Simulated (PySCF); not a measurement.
Gas-phase reaction: 3 SiCl2F2 + 2 CF4 → 3 SiF4 + 3 Cl2 + 2 CF

Method: PySCF energies plus ideal-gas RRHO corrections (1 bar). † marks an energy on the PBE0/def2-TZVP geometry and frequencies; other levels use their own. CCSD(T) freezes the core. 6-31G* has spherical d functions here. Open shells (unrestricted): CF (multiplicity 2, electronic degeneracy 4); the rest are closed-shell singlets. Spin-orbit splitting is ignored; it lowers the true energy and changes the entropy of CF. CCSD(T) isn't extrapolated to the basis-set limit; its ΔH°(298 K) is 1144.5 kJ in def2-SVP and 936.9 kJ in def2-TZVPP. The harmonic model lacks anharmonicity and excited electronic states, which grow with temperature; levels with a mode under 35 cm⁻¹ are left out.

ΔH° and ΔS° at 298 K: CCSD(T)/def2-SVP† 1145 kJ, 454 J/K; HF/6-31G* 923 kJ, 461 J/K; HF/def2-TZVP† 783 kJ, 454 J/K; M06-2X/def2-TZVP† 962 kJ, 454 J/K.

Question: With the heat capacities included, give log10 K (1 bar) at 600, 800, 1000, 1800, 2000 K from CCSD(T)/def2-SVP†, HF/6-31G*, HF/def2-TZVP†, M06-2X/def2-TZVP†.

Answer: 
| T (K) | CCSD(T)/def2-SVP† | HF/6-31G* | HF/def2-TZVP† | M06-2X/def2-TZVP† |
|---|---|---|---|---|
| 600 | -75.9 | -56.2 | -44.4 | -60.0 |
| 800 | -51.0 | -36.1 | -27.4 | -39.1 |
| 1000 | -36.2 | -24.1 | -17.3 | -26.6 |
| 1800 | -9.9 | -2.9 | 0.6 | -4.6 |
| 2000 | -6.7 | -0.3 | 2.7 | -1.9 |
